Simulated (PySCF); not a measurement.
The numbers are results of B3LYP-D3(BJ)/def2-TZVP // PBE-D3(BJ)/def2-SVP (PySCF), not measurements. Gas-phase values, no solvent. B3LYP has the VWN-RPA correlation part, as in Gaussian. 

Reference species: [W(Cl)3(CH3)3] (neutral, multiplicity 1).

| Item | Value |
|---|---|
| coordination number | 6 |
| LUMO | -3.95 eV |
| charge on the central atom (Mulliken) | 1.01 e |
| HOMO | -8.18 eV |

After one change: the coordination number hardly moves; the LUMO rises by 0.09 eV; the charge on the central atom (Mulliken) rises by 0.03 e; the HOMO rises by 0.54 eV.

Q: What was changed between the two runs? The new species is one of these.
A. [W(Cl)5(CH3)]
B. [W(Cl)6]
C. [W(Cl)2(CH3)4]
D. [W(Cl)(CH3)5]

A: C, [W(Cl)2(CH3)4]
